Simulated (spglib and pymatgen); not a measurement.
```cif
data_Cs8I24Li4Pr4
_chemical_formula_sum 'Cs8 Li4 Pr4 I24'
_space_group_name_H-M_alt 'Fm-3m'
_space_group_IT_number 225
_space_group_name_Hall '-F 4 2 3'
_cell_length_a 12.28749
_cell_length_b 12.28749
_cell_length_c 12.28749
_cell_angle_alpha 90.000
_cell_angle_beta 90.000
_cell_angle_gamma 90.000
loop_
_atom_site_label
_atom_site_type_symbol
_atom_site_symmetry_multiplicity
_atom_site_Wyckoff_symbol
_atom_site_fract_x
_atom_site_fract_y
_atom_site_fract_z
_atom_site_occupancy
Cs1 Cs 8 c 0.25000 0.25000 0.25000 1
Li1 Li 4 b 0.50000 0.50000 0.50000 1
Pr1 Pr 4 a 0.00000 0.00000 0.00000 1
I1 I 24 e 0.00000 0.00000 0.25504 1
```

**Question.** Which lines does a powder of this crystal give with Cu Kα radiation (λ = 1.54184 Å)?

**Answer.** Simulated powder pattern, Cu Kα, λ = 1.54184 Å (kinematic, ideal powder, no thermal factors, no anomalous dispersion; the 30 strongest lines at most, above 1 %, up to 2θ = 90°):

```csv
2θ (°),d (Å),I/Imax (%),hkl
12.48,7.094,8.0,(111)
14.42,6.144,7.0,(200)
20.44,4.344,7.8,(220)
24.02,3.705,9.0,(311)
25.11,3.547,100,(222)
29.07,3.072,92,(400)
31.74,2.819,6.7,(331)
32.59,2.748,3.7,(420)
35.80,2.508,3.7,(422)
38.05,2.365,2.8,(333)+(511)
41.58,2.172,68,(440)
43.58,2.077,2.3,(531)
44.23,2.048,2.0,(442)+(600)
46.76,1.943,1.9,(620)
48.59,1.874,1.3,(533)
49.19,1.852,46,(622)
51.53,1.774,24,(444)
53.24,1.721,1.6,(711)+(551)
56.00,1.642,2.1,(642)
57.62,1.600,3.6,(731)+(553)
60.25,1.536,11,(800)
61.80,1.501,1.8,(733)
62.31,1.490,1.1,(644)+(820)
66.32,1.409,19,(662)
68.27,1.374,31,(840)
69.72,1.349,1.4,(753)+(911)
75.86,1.254,23,(844)
77.26,1.235,1.4,(771)+(933)
79.56,1.205,1.1,(862)+(10 2 0)
81.39,1.182,14,(10 2 2)+(666)
```

Structure: Materials Project mp-1113008, relaxed with DFT. (spglib and pymatgen; tolerance 0.01 Å.)
